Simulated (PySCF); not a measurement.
Gas-phase reaction: TiCl4 + HOF = TiCl3OH + ClF

Computed with PySCF and rigid-rotor harmonic-oscillator thermochemistry at 1 bar. † marks an energy on the PBE0/def2-TZVP geometry and frequencies. MP2 freezes the core. All species are closed-shell singlets. TiCl3OH: computed as isolated molecules; such fragments, hydroxides, amides, oligomers or adducts are transient or little studied in the gas. MP2 isn't extrapolated to the basis-set limit; its ΔH°(298 K) is -94.7 kJ in def2-SVP and -100.4 kJ in def2-TZVPP. The harmonic model lacks anharmonicity and excited electronic states, which grow with temperature; levels with a mode under 35 cm⁻¹ are left out. Soft modes under 120 cm⁻¹ make the harmonic entropy rough for TiCl4, TiCl3OH.

ΔH° and ΔS° at 298 K: BLYP/def2-TZVP† -101 kJ, 24 J/K; HF/def2-TZVP† -127 kJ, 24 J/K; MP2/def2-TZVPP† -100 kJ, 24 J/K.

With the heat capacities included, give log10 K (1 bar) at 600, 800, 1200, 1600, 1800 K from BLYP/def2-TZVP†, HF/def2-TZVP†, MP2/def2-TZVPP†.


```json
[
 {"T (K)": "600", "BLYP/def2-TZVP†": "10.2", "HF/def2-TZVP†": "12.4", "MP2/def2-TZVPP†": "10.1"},
 {"T (K)": "800", "BLYP/def2-TZVP†": "8.0", "HF/def2-TZVP†": "9.7", "MP2/def2-TZVPP†": "8.0"},
 {"T (K)": "1200", "BLYP/def2-TZVP†": "5.9", "HF/def2-TZVP†": "7.1", "MP2/def2-TZVPP†": "5.9"},
 {"T (K)": "1600", "BLYP/def2-TZVP†": "4.9", "HF/def2-TZVP†": "5.8", "MP2/def2-TZVPP†": "4.9"},
 {"T (K)": "1800", "BLYP/def2-TZVP†": "4.6", "HF/def2-TZVP†": "5.3", "MP2/def2-TZVPP†": "4.6"}
]
```
